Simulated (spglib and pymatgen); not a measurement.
## Y3Si3Rh2 in Cmcm

Space group Cmcm (No. 63); a = 4.1780 Å, b = 10.6588 Å, c = 13.7451 Å, α = 90.00°, β = 90.00°, γ = 90.00°

| atom | site | symmetry | x | y | z |
|---|---|---|---|---|---|
| Y | 8f | m.. | 0.0000 | 0.0800 | 0.6138 |
| Y | 4c | m2m | 0.0000 | 0.6438 | 0.2500 |
| Si | 8f | m.. | 0.0000 | 0.6114 | 0.0394 |
| Si | 4c | m2m | 0.0000 | 0.3353 | 0.2500 |
| Rh | 8f | m.. | 0.0000 | 0.2140 | 0.0798 |

All Rh atoms are moved by 0.15 Å along [100], the rest is kept.

Question: What space group results, and how do the sites split?

Answer: Orthorhombic, point group mm2 (order 4, from 8), Pearson symbol oS32. (No energy is implied.) Sites in one of the equivalent settings:

Space group Ama2 (No. 40); a = 13.7451 Å, b = 10.6588 Å, c = 4.1780 Å, α = 90.00°, β = 90.00°, γ = 90.00°

```
atom  site  symmetry       x       y       z
----  ----  --------  ------  ------  ------
Y       8c         1  0.1138  0.0800  0.0000
Y       4b       m..  0.2500  0.3562  0.0000
Si      8c         1  0.0394  0.3886  0.0000
Si      4b       m..  0.2500  0.1647  0.5000
Rh      8c         1  0.5798  0.2140  0.0359
```

Structure: Materials Project mp-1105749, relaxed with DFT. Analysis: spglib and pymatgen, 0.01 Å.
